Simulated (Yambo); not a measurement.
Optical response of KYO2 at +2 % isotropic strain

```
KYO2
1.0
    1.75181     1.01141     6.26683
   -1.75181     1.01141     6.26683
    0.00000    -2.02282     6.26683
O K Y
2 1 1
Direct
  0.22717   0.22717   0.22717
  0.77283   0.77283   0.77283
  0.00000   0.00000   0.00000
  0.50000   0.50000   0.50000
```

Yambo, RPA with local fields on PBEsol bands shifted by a G0W0 scissor of 1.66 eV; 8×8×8 mesh, 51 bands, 4 Ry local-field block, 0.2 eV broadening; field along x.

```json
[
 {"E (eV)": "0.0", "Im ε": "0.00", "Re ε": "3.25", "Im ε, independent particles": "0.00"},
 {"E (eV)": "0.4", "Im ε": "0.00", "Re ε": "3.25", "Im ε, independent particles": "0.00"},
 {"E (eV)": "0.8", "Im ε": "0.01", "Re ε": "3.26", "Im ε, independent particles": "0.01"},
 {"E (eV)": "1.1", "Im ε": "0.01", "Re ε": "3.28", "Im ε, independent particles": "0.01"},
 {"E (eV)": "1.5", "Im ε": "0.02", "Re ε": "3.30", "Im ε, independent particles": "0.02"},
 {"E (eV)": "1.9", "Im ε": "0.02", "Re ε": "3.33", "Im ε, independent particles": "0.02"},
 {"E (eV)": "2.2", "Im ε": "0.03", "Re ε": "3.38", "Im ε, independent particles": "0.03"},
 {"E (eV)": "2.6", "Im ε": "0.03", "Re ε": "3.43", "Im ε, independent particles": "0.03"},
 {"E (eV)": "3.0", "Im ε": "0.04", "Re ε": "3.50", "Im ε, independent particles": "0.04"},
 {"E (eV)": "3.4", "Im ε": "0.05", "Re ε": "3.58", "Im ε, independent particles": "0.05"},
 {"E (eV)": "3.8", "Im ε": "0.06", "Re ε": "3.68", "Im ε, independent particles": "0.07"},
 {"E (eV)": "4.1", "Im ε": "0.08", "Re ε": "3.81", "Im ε, independent particles": "0.08"},
 {"E (eV)": "4.5", "Im ε": "0.10", "Re ε": "3.98", "Im ε, independent particles": "0.11"},
 {"E (eV)": "4.9", "Im ε": "0.15", "Re ε": "4.20", "Im ε, independent particles": "0.16"},
 {"E (eV)": "5.2", "Im ε": "0.25", "Re ε": "4.53", "Im ε, independent particles": "0.27"},
 {"E (eV)": "5.6", "Im ε": "0.54", "Re ε": "4.91", "Im ε, independent particles": "0.58"},
 {"E (eV)": "6.0", "Im ε": "1.14", "Re ε": "5.42", "Im ε, independent particles": "1.27"},
 {"E (eV)": "6.4", "Im ε": "1.95", "Re ε": "5.22", "Im ε, independent particles": "2.19"},
 {"E (eV)": "6.8", "Im ε": "2.54", "Re ε": "5.04", "Im ε, independent particles": "2.89"},
 {"E (eV)": "7.1", "Im ε": "3.23", "Re ε": "4.49", "Im ε, independent particles": "3.55"},
 {"E (eV)": "7.5", "Im ε": "3.38", "Re ε": "3.96", "Im ε, independent particles": "3.63"},
 {"E (eV)": "7.9", "Im ε": "3.33", "Re ε": "3.43", "Im ε, independent particles": "3.48"},
 {"E (eV)": "8.2", "Im ε": "3.26", "Re ε": "2.95", "Im ε, independent particles": "3.27"},
 {"E (eV)": "8.6", "Im ε": "2.87", "Re ε": "3.06", "Im ε, independent particles": "2.85"},
 {"E (eV)": "9.0", "Im ε": "3.11", "Re ε": "3.31", "Im ε, independent particles": "3.10"},
 {"E (eV)": "9.4", "Im ε": "3.75", "Re ε": "3.38", "Im ε, independent particles": "3.79"},
 {"E (eV)": "9.8", "Im ε": "4.37", "Re ε": "2.39", "Im ε, independent particles": "4.46"},
 {"E (eV)": "10.1", "Im ε": "4.35", "Re ε": "2.20", "Im ε, independent particles": "4.49"},
 {"E (eV)": "10.5", "Im ε": "4.59", "Re ε": "1.04", "Im ε, independent particles": "4.71"},
 {"E (eV)": "10.9", "Im ε": "3.86", "Re ε": "0.33", "Im ε, independent particles": "3.99"},
 {"E (eV)": "11.2", "Im ε": "3.49", "Re ε": "0.29", "Im ε, independent particles": "3.74"},
 {"E (eV)": "11.6", "Im ε": "3.19", "Re ε": "0.09", "Im ε, independent particles": "3.41"},
 {"E (eV)": "12.0", "Im ε": "3.12", "Re ε": "-0.01", "Im ε, independent particles": "3.27"},
 {"E (eV)": "12.4", "Im ε": "2.77", "Re ε": "-0.68", "Im ε, independent particles": "2.76"},
 {"E (eV)": "12.8", "Im ε": "2.13", "Re ε": "-0.95", "Im ε, independent particles": "2.10"},
 {"E (eV)": "13.1", "Im ε": "1.31", "Re ε": "-0.70", "Im ε, independent particles": "1.32"},
 {"E (eV)": "13.5", "Im ε": "1.03", "Re ε": "-0.41", "Im ε, independent particles": "1.05"},
 {"E (eV)": "13.9", "Im ε": "0.72", "Re ε": "-0.11", "Im ε, independent particles": "0.75"},
 {"E (eV)": "14.2", "Im ε": "0.63", "Re ε": "0.21", "Im ε, independent particles": "0.67"},
 {"E (eV)": "14.6", "Im ε": "0.60", "Re ε": "0.44", "Im ε, independent particles": "0.64"},
 {"E (eV)": "15.0", "Im ε": "0.57", "Re ε": "0.67", "Im ε, independent particles": "0.60"},
 {"E (eV)": "15.4", "Im ε": "0.66", "Re ε": "0.82", "Im ε, independent particles": "0.70"},
 {"E (eV)": "15.8", "Im ε": "0.83", "Re ε": "0.99", "Im ε, independent particles": "0.89"},
 {"E (eV)": "16.1", "Im ε": "0.89", "Re ε": "0.82", "Im ε, independent particles": "0.93"},
 {"E (eV)": "16.5", "Im ε": "0.81", "Re ε": "0.93", "Im ε, independent particles": "0.87"},
 {"E (eV)": "16.9", "Im ε": "0.89", "Re ε": "0.97", "Im ε, independent particles": "0.97"},
 {"E (eV)": "17.2", "Im ε": "0.97", "Re ε": "1.01", "Im ε, independent particles": "1.07"},
 {"E (eV)": "17.6", "Im ε": "1.05", "Re ε": "0.96", "Im ε, independent particles": "1.24"},
 {"E (eV)": "18.0", "Im ε": "1.07", "Re ε": "0.82", "Im ε, independent particles": "1.37"},
 {"E (eV)": "18.4", "Im ε": "0.98", "Re ε": "0.78", "Im ε, independent particles": "1.35"},
 {"E (eV)": "18.8", "Im ε": "0.88", "Re ε": "0.77", "Im ε, independent particles": "1.23"},
 {"E (eV)": "19.1", "Im ε": "0.86", "Re ε": "0.88", "Im ε, independent particles": "1.27"},
 {"E (eV)": "19.5", "Im ε": "0.92", "Re ε": "0.87", "Im ε, independent particles": "1.42"},
 {"E (eV)": "19.9", "Im ε": "0.91", "Re ε": "0.77", "Im ε, independent particles": "1.37"}
]
```

Peak heights and small wiggles depend on the k mesh. Convergence of the RPA response with its 8×8×8 mesh was not tested. The scissor comes from a G0W0 run whose convergence isn't established. No excitonic effects at this level.

Geometry strained from the cell relaxed with PBEsol, atoms relaxed again.

The structure is a Materials Project entry; no match was found in the copy of COD used, and its stability was not checked.
